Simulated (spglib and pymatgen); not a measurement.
# Rb₂ZrO₃ in Cc

Space group Cc (No. 9); a = 6.784 Å, b = 13.041 Å, c = 5.957 Å, α = 90.00°, β = 98.88°, γ = 90.00°

| atom | site | symmetry | x | y | z |
|---|---|---|---|---|---|
| Rb | 4a | 1 | 0.4729 | 0.0883 | 0.9828 |
| Rb | 4a | 1 | 0.0054 | 0.2427 | 0.9781 |
| Zr | 4a | 1 | 0.4618 | 0.5502 | 0.4628 |
| O | 4a | 1 | 0.2746 | 0.4663 | 0.2274 |
| O | 4a | 1 | 0.4287 | 0.7001 | 0.4317 |
| O | 4a | 1 | 0.1578 | 0.0234 | 0.2194 |

Task: List all atoms of the conventional cell.

Result: 24 atoms, in fractional coordinates:

```csv
atom,x,y,z
Rb,0.4729,0.0883,0.9828
Rb,0.4729,0.9117,0.4828
Rb,0.9729,0.4117,0.4828
Rb,0.9729,0.5883,0.9828
Rb,0.0054,0.2427,0.9781
Rb,0.0054,0.7573,0.4781
Rb,0.5054,0.2573,0.4781
Rb,0.5054,0.7427,0.9781
Zr,0.4618,0.4498,0.9628
Zr,0.4618,0.5502,0.4628
Zr,0.9618,0.0502,0.4628
Zr,0.9618,0.9498,0.9628
O,0.2746,0.4663,0.2274
O,0.2746,0.5337,0.7274
O,0.7746,0.0337,0.7274
O,0.7746,0.9663,0.2274
O,0.4287,0.2999,0.9317
O,0.4287,0.7001,0.4317
O,0.9287,0.2001,0.4317
O,0.9287,0.7999,0.9317
O,0.1578,0.0234,0.2194
O,0.1578,0.9766,0.7194
O,0.6578,0.4766,0.7194
O,0.6578,0.5234,0.2194
```

Coordinates from mp-752401 of the Materials Project (computed, not measured). Worked out with spglib and pymatgen to 0.01 Å.
